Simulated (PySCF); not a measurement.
Orbital gap (eV) of eight compounds of closed-shell metals: PBE beside ωB97X, computed with PySCF for isolated molecules in the bases named; differences from unrounded values. The eight are the first of their class met in an unordered collection, after screening for sound electronic states; none was chosen by its value. Each molecule has one DFT geometry for both levels.

| molecule | basis | ωB97X | PBE | difference |
|---|---|---|---|---|
| Al(Me)(OH)2(SH2) (CH7AlO2S), SMILES S.[OH][Al]([CH3])[OH] (of its parts, which are bonded in the computed structure), neutral, multiplicity 1 | def2-TZVP | 12.19 | 5.20 | -6.99 |
| Al(F)(GeH3)(OH) (AlFGeH₄O), SMILES [GeH3][Al]([OH])[F] | def2-TZVP | 11.57 | 5.49 | -6.07 |
| Al(Br)(vinyl)(NH2) (C2H5AlBrN), SMILES [Br][Al]([CH]=C)[NH2] | def2-TZVP | 10.94 | 4.17 | -6.78 |
| Be(SMe)(GeH3) (CH6BeGeS), SMILES C[S][Be][GeH3] | def2-TZVP | 10.06 | 3.78 | -6.28 |
| Zn(OMe)(SH) (CH4OSZn), SMILES C[O][Zn][SH] | def2-TZVP | 10.68 | 4.09 | -6.59 |
| Al(F)(Me)(SiH3) (CH6AlFSi), SMILES [CH3][Al]([F])[SiH3] | def2-TZVP | 10.34 | 4.26 | -6.08 |
| CH₅AlAsF, SMILES [CH3][Al]([F])[AsH2] | def2-TZVP | 10.45 | 4.55 | -5.90 |
| CH6AlFOSi, SMILES C[O][Al]([F])[SiH3] | def2-TZVP | 11.52 | 5.01 | -6.50 |

PBE lies below ωB97X in 8 and above it in 0 of the eight; the mean signed difference is -6.40 and the largest -6.99 eV.
